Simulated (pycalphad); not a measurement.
An equivalent pycalphad script:

```python
from pycalphad import Database, equilibrium, calculate, variables as v
import numpy as np
db = Database('COST507.tdb')
comps = ['AL', 'MG', 'LI', 'VA']
phases = ['AL12MG17', 'AL2LI3', 'AL4LI9', 'ALLI', 'ALLIMG_TAU', 'ALMG_BETA', 'ALMG_EPS', 'ALMG_GAMMA', 'BCC_A2', 'FCC_A1', 'HCP_A3', 'LIQUID']
eq = equilibrium(db, comps, phases, {v.X('MG'): 0.0187, v.X('LI'): 0.0036, v.T: np.arange(1100, 349, -40), v.P: 101325, v.N: 1}, output=['HM', 'SM'])
```

Computed with pycalphad from the COST 507 light-alloy database (1999), at 1 atm. These are 1990s assessments: newer ones move some temperatures and phases. Phase fractions are per mole of atoms. Kinetics are ignored, which matters at the lower temperatures.

Results at three of the temperatures:

```
T = 1020.00 K, P = 101325 Pa, N = 1 mol of atoms
G = -45326 J/mol, H = 31308 J/mol, S = 75.13 J/(mol K)  (SER reference)
chemical potentials (J/mol): Al -44343, Mg -84953, Li -106436
phase             fraction      x(Al)      x(Mg)      x(Li)
LIQUID              1.0000     0.9777     0.0187     0.0036
```

```
T = 980.00 K, P = 101325 Pa, N = 1 mol of atoms
G = -42346 J/mol, H = 30037 J/mol, S = 73.86 J/(mol K)  (SER reference)
chemical potentials (J/mol): Al -41390, Mg -80817, Li -102017
phase             fraction      x(Al)      x(Mg)      x(Li)
LIQUID              1.0000     0.9777     0.0187     0.0036
```

```
T = 420.00 K, P = 101325 Pa, N = 1 mol of atoms
G = -12808 J/mol, H = 3161 J/mol, S = 38.02 J/(mol K)  (SER reference)
chemical potentials (J/mol): Al -12511, Mg -20796, Li -51935
phase             fraction      x(Al)      x(Mg)      x(Li)
FCC_A1              1.0000     0.9777     0.0187     0.0036
```

Changes of the phase set, refined by bisection:

```csv
T (°C),phases above,phases below
652.0,LIQUID,FCC_A1 + LIQUID
633.3,FCC_A1 + LIQUID,FCC_A1
124.0,FCC_A1,ALMG_BETA + FCC_A1
```

Database names, with the compositions (at.%) that they take in these runs: ALMG_BETA: Al 61 Mg 39. FCC_A1 is fcc.
